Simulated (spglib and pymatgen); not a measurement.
```cif
data_Ag4Ga4Tb4
_chemical_formula_sum 'Tb4 Ga4 Ag4'
_space_group_name_H-M_alt 'C2/m'
_space_group_IT_number 12
_space_group_name_Hall '-C 2y'
_cell_length_a 10.43608
_cell_length_b 4.52640
_cell_length_c 7.19290
_cell_angle_alpha 90.000
_cell_angle_beta 131.996
_cell_angle_gamma 90.000
loop_
_atom_site_label
_atom_site_type_symbol
_atom_site_symmetry_multiplicity
_atom_site_Wyckoff_symbol
_atom_site_fract_x
_atom_site_fract_y
_atom_site_fract_z
_atom_site_occupancy
Tb1 Tb 4 i 0.03353 0.50000 0.29047 1
Ga1 Ga 4 i 0.15778 0.00000 0.11720 1
Ag1 Ag 4 i 0.17339 0.00000 0.72191 1
```

### Question
List the strongest reflections for neutron radiation (λ = 1.5401 Å).

### Answer
Simulated powder pattern, neutron, λ = 1.5401 Å (kinematic, ideal powder, no thermal factors, coherent scattering alone; the 30 strongest lines at most, above 1 %, up to 2θ = 90°):

```json
[
 {"2θ (°)": "32.58", "d (Å)": "2.745", "I/Imax (%)": "19", "hkl": "(111)"},
 {"2θ (°)": "33.07", "d (Å)": "2.706", "I/Imax (%)": "12", "hkl": "(-3 1 1)"},
 {"2θ (°)": "33.49", "d (Å)": "2.673", "I/Imax (%)": "25", "hkl": "(002)"},
 {"2θ (°)": "33.60", "d (Å)": "2.664", "I/Imax (%)": "62", "hkl": "(-1 1 2)"},
 {"2θ (°)": "34.07", "d (Å)": "2.628", "I/Imax (%)": "64", "hkl": "(-3 1 2)"},
 {"2θ (°)": "34.43", "d (Å)": "2.602", "I/Imax (%)": "30", "hkl": "(-4 0 2)"},
 {"2θ (°)": "38.99", "d (Å)": "2.308", "I/Imax (%)": "21", "hkl": "(-2 0 3)"},
 {"2θ (°)": "39.78", "d (Å)": "2.263", "I/Imax (%)": "60", "hkl": "(020)"},
 {"2θ (°)": "40.12", "d (Å)": "2.245", "I/Imax (%)": "100", "hkl": "(310)"},
 {"2θ (°)": "50.73", "d (Å)": "1.798", "I/Imax (%)": "16", "hkl": "(-4 0 4)"},
 {"2θ (°)": "52.95", "d (Å)": "1.727", "I/Imax (%)": "22", "hkl": "(022)"},
 {"2θ (°)": "53.61", "d (Å)": "1.708", "I/Imax (%)": "27", "hkl": "(-4 2 2)"},
 {"2θ (°)": "54.30", "d (Å)": "1.688", "I/Imax (%)": "12", "hkl": "(-6 0 2)"},
 {"2θ (°)": "56.92", "d (Å)": "1.616", "I/Imax (%)": "22", "hkl": "(-2 2 3)"},
 {"2θ (°)": "64.27", "d (Å)": "1.448", "I/Imax (%)": "35", "hkl": "(113)"},
 {"2θ (°)": "66.02", "d (Å)": "1.413", "I/Imax (%)": "14", "hkl": "(-7 1 3)"},
 {"2θ (°)": "66.33", "d (Å)": "1.408", "I/Imax (%)": "21", "hkl": "(-4 2 4)"},
 {"2θ (°)": "67.43", "d (Å)": "1.387", "I/Imax (%)": "24", "hkl": "(-7 1 4)"},
 {"2θ (°)": "68.25", "d (Å)": "1.373", "I/Imax (%)": "11", "hkl": "(222)"},
 {"2θ (°)": "68.29", "d (Å)": "1.372", "I/Imax (%)": "19", "hkl": "(-1 3 2)"},
 {"2θ (°)": "68.58", "d (Å)": "1.367", "I/Imax (%)": "20", "hkl": "(-3 3 2)"},
 {"2θ (°)": "69.39", "d (Å)": "1.353", "I/Imax (%)": "16", "hkl": "(-6 2 2)"},
 {"2θ (°)": "69.76", "d (Å)": "1.347", "I/Imax (%)": "11", "hkl": "(-7 1 2)"},
 {"2θ (°)": "72.45", "d (Å)": "1.303", "I/Imax (%)": "39", "hkl": "(330)"},
 {"2θ (°)": "72.46", "d (Å)": "1.303", "I/Imax (%)": "24", "hkl": "(-3 1 5)"},
 {"2θ (°)": "73.13", "d (Å)": "1.293", "I/Imax (%)": "12", "hkl": "(600)"},
 {"2θ (°)": "73.84", "d (Å)": "1.282", "I/Imax (%)": "19", "hkl": "(-7 1 5)"},
 {"2θ (°)": "75.02", "d (Å)": "1.265", "I/Imax (%)": "14", "hkl": "(421)"},
 {"2θ (°)": "85.76", "d (Å)": "1.132", "I/Imax (%)": "19", "hkl": "(040)"},
 {"2θ (°)": "86.63", "d (Å)": "1.122", "I/Imax (%)": "20", "hkl": "(620)"}
]
```

Coordinates from mp-1217528 of the Materials Project (computed, not measured). Worked out with spglib and pymatgen to 0.01 Å.
